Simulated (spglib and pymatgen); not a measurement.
SnCl2: monoclinic, a = 9.6305 Å, b = 4.3246 Å, c = 15.9844 Å, α = 90.00°, β = 90.05°, γ = 90.00°.

Q: Compute d for (1 -1 2) and (-1 3 1) and their interplanar angle.

A: d(1 -1 2) = 3.537 Å, d(-1 3 1) = 1.420 Å, angle between normals 145.1°; both lie in the zone [-7 -3 2].

Q: Compute d for (1 1 -1) and (111) and their interplanar angle.

A: d(1 1 -1) = 3.830 Å, d(111) = 3.830 Å, angle between normals 27.7°; both lie in the zone [1 -1 0].

Q: Compute d for (3 -2 -1) and (3 -1 -2) and their interplanar angle.

A: d(3 -2 -1) = 1.782 Å, d(3 -1 -2) = 2.454 Å, angle between normals 22.2°; both lie in the zone [111].

Structure: Materials Project mp-29179, relaxed with DFT. By spglib and pymatgen, symprec 0.01 Å.
